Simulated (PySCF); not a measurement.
CH₄O₂Si. Atoms are numbered in the order given.

```xyz
8

O      1.0108     1.3000     0.2145
C      0.5420     0.1997     0.0733
O      1.3031    -0.9152     0.0656
Si    -1.3309    -0.1970    -0.1591
H      2.2255    -0.6288     0.1905
H     -1.5087    -0.9214    -1.4470
H     -2.0723     1.0894    -0.1671
H     -1.7749    -1.0587     0.9703
```
Charge 0, spin multiplicity 1.

Geometry: ωB97X-D3(BJ)/def2-SVP. The values are those of a single conformer.

These are TDA-PBE/def2-SVPD (PySCF) values and carry that method's errors.

Vertical excitations. The molecule is in vacuum.

Computed UV-visible absorptions:
```tsv
state	energy (eV)	λ (nm)	f	main pairs
S1	4.87	254	0.005	HOMO→LUMO 99 %
S2	6.22	199	0.060	HOMO→LUMO+1 94 %
S3	6.40	194	0.080	HOMO→LUMO+2 92 %
S4	6.74	184	0.014	HOMO→LUMO+3 82 %
S5	6.86	181	0.003	HOMO−2→LUMO 98 %
S6	7.17	173	0.058	HOMO→LUMO+4 72 %, HOMO−3→LUMO 22 %
S7	7.25	171	0.094	HOMO−3→LUMO 58 %, HOMO→LUMO+4 19 %, HOMO−1→LUMO 9 %
S8	7.26	171	0.002	HOMO→LUMO+5 97 %
S9	7.64	162	0.003	HOMO−4→LUMO 94 %
S10	7.81	159	0.002	HOMO−1→LUMO+1 93 %
T1	4.20	295	0	HOMO→LUMO 100 %
T2	5.55	223	0	HOMO−1→LUMO 98 %
T3	6.00	207	0	HOMO→LUMO+1 98 %
T4	6.09	203	0	HOMO→LUMO+2 98 %
```
Triplets are in the Tamm–Dancoff approximation.
